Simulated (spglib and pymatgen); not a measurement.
Space group P4/mbm (No. 127); a = 12.5267 Å, b = 12.5267 Å, c = 4.2097 Å, α = 90.00°, β = 90.00°, γ = 90.00°

```csv
atom,site,symmetry,x,y,z
Tm,2a,4/m..,0.0000,0.0000,0.0000
Tm,4h,m.2m,0.3255,0.1745,0.5000
Tm,4h,m.2m,0.1151,0.3849,0.5000
Si,4g,m.2m,0.4337,0.0663,0.0000
Si,8i,m..,0.1647,0.2014,0.0000
Si,8j,m..,0.1559,0.0030,0.5000
Ir,8i,m..,0.2449,0.0198,0.0000
```

**Question.** List all atoms of the conventional cell.

**Answer.** 38 atoms, in fractional coordinates:

| atom | x | y | z |
|---|---|---|---|
| Tm | 0.0000 | 0.0000 | 0.0000 |
| Tm | 0.5000 | 0.5000 | 0.0000 |
| Tm | 0.1745 | 0.6745 | 0.5000 |
| Tm | 0.3255 | 0.1745 | 0.5000 |
| Tm | 0.6745 | 0.8255 | 0.5000 |
| Tm | 0.8255 | 0.3255 | 0.5000 |
| Tm | 0.1151 | 0.3849 | 0.5000 |
| Tm | 0.3849 | 0.8849 | 0.5000 |
| Tm | 0.6151 | 0.1151 | 0.5000 |
| Tm | 0.8849 | 0.6151 | 0.5000 |
| Si | 0.0663 | 0.5663 | 0.0000 |
| Si | 0.4337 | 0.0663 | 0.0000 |
| Si | 0.5663 | 0.9337 | 0.0000 |
| Si | 0.9337 | 0.4337 | 0.0000 |
| Si | 0.1647 | 0.2014 | 0.0000 |
| Si | 0.2014 | 0.8353 | 0.0000 |
| Si | 0.2986 | 0.3353 | 0.0000 |
| Si | 0.3353 | 0.7014 | 0.0000 |
| Si | 0.6647 | 0.2986 | 0.0000 |
| Si | 0.7014 | 0.6647 | 0.0000 |
| Si | 0.7986 | 0.1647 | 0.0000 |
| Si | 0.8353 | 0.7986 | 0.0000 |
| Si | 0.0030 | 0.8441 | 0.5000 |
| Si | 0.1559 | 0.0030 | 0.5000 |
| Si | 0.3441 | 0.5030 | 0.5000 |
| Si | 0.4970 | 0.3441 | 0.5000 |
| Si | 0.5030 | 0.6559 | 0.5000 |
| Si | 0.6559 | 0.4970 | 0.5000 |
| Si | 0.8441 | 0.9970 | 0.5000 |
| Si | 0.9970 | 0.1559 | 0.5000 |
| Ir | 0.0198 | 0.7551 | 0.0000 |
| Ir | 0.2449 | 0.0198 | 0.0000 |
| Ir | 0.2551 | 0.5198 | 0.0000 |
| Ir | 0.4802 | 0.2551 | 0.0000 |
| Ir | 0.5198 | 0.7449 | 0.0000 |
| Ir | 0.7449 | 0.4802 | 0.0000 |
| Ir | 0.7551 | 0.9802 | 0.0000 |
| Ir | 0.9802 | 0.2449 | 0.0000 |

Structure: Materials Project mp-1202399, relaxed with DFT. (spglib and pymatgen; tolerance 0.01 Å.)
